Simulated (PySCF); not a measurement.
Gas-phase reaction: 4 C₄H₆ (butadiene) ⇌ C₄H₈ (isobutene) + 4 C₃H₄ (propyne)

Computed with PySCF and rigid-rotor harmonic-oscillator thermochemistry at 1 bar. The comparison is the NASA 1993 polynomial table, which mixes measured and estimated data. † marks an energy on the PBE0/def2-TZVP geometry and frequencies; other levels use their own. MP2 freezes the core. 6-31G* has spherical d functions here. All species are closed-shell singlets. B3LYP is the form with VWN-RPA correlation. MP2 isn't extrapolated to the basis-set limit.

| level | ΔH°(298 K), kJ |
|---|---|
| table | 280.9 |
| B3LYP/6-31G* | 319.2 |
| MP2/def2-SVP† | … |
| MP2/def2-TZVPP† | … |
| PBE/def2-SVP | … |
| PBE/def2-TZVP† | 314.6 |
| LDA/def2-TZVP† | … |
| ωB97X-V/def2-TZVP† | 283.2 |

Q: Complete the blanks.

A: 
- MP2/def2-SVP†, ΔH°(298 K), kJ: 246.4
- MP2/def2-TZVPP†, ΔH°(298 K), kJ: 240.4
- PBE/def2-SVP, ΔH°(298 K), kJ: 340.8
- LDA/def2-TZVP†, ΔH°(298 K), kJ: 349.1
